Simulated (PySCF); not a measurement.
BH3Na, SMILES [BH3-][Na], charge -1. Heavy atoms are numbered as in [BH3-:1][Na:2]. Hydrogens are named by the atom that carries them.

Geometry: B3LYP-D3(BJ)/def2-TZVPD.

All values below come from PBE/def2-TZVPD run with PySCF.

ESP charges are fitted to the potential on shells at 1.4 to 2.0 van der Waals radii. Atomic charges (e), one atom of each kind:

| atom | ESP fit | IAO | meta-Löwdin |
|---|---|---|---|
| B1 (BH3) | -0.83 | -0.55 | -0.52 |
| Na2 | -0.57 | -0.42 | -0.45 |
| H on B1 | 0.14 | -0.01 | -0.01 |
